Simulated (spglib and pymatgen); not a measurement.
**KSbO$_{3}$ structure problem**

```cif
data_K16O48Sb16
_chemical_formula_sum 'K16 Sb16 O48'
_space_group_name_H-M_alt 'Fd-3m :1'
_space_group_IT_number 227
_space_group_name_Hall 'F 4d 2 3 -1d'
_cell_length_a 10.62871
_cell_length_b 10.62871
_cell_length_c 10.62871
_cell_angle_alpha 90.000
_cell_angle_beta 90.000
_cell_angle_gamma 90.000
loop_
_atom_site_label
_atom_site_type_symbol
_atom_site_symmetry_multiplicity
_atom_site_Wyckoff_symbol
_atom_site_fract_x
_atom_site_fract_y
_atom_site_fract_z
_atom_site_occupancy
K1 K 16 c 0.12500 0.12500 0.12500 1
Sb1 Sb 16 d 0.62500 0.62500 0.62500 1
O1 O 48 f 0.00000 0.00000 0.30423 1
```

Problem. Treat the ions as point charges K +1, Sb +5, O -2: what are the Madelung potentials and the lattice sum per formula unit?

Solution. Ewald energy -207.06 eV per KSbO3 (-19978 kJ/mol). Potentials: K (16c) -12.70 V, Sb (16d) -50.19 V, O (48f) 25.08 V (zero of potential: the cell average). This is the point-charge term alone, without repulsion, polarisation or covalency.

Coordinates from mp-16293 of the Materials Project (computed, not measured). Analysis: spglib and pymatgen, 0.01 Å.
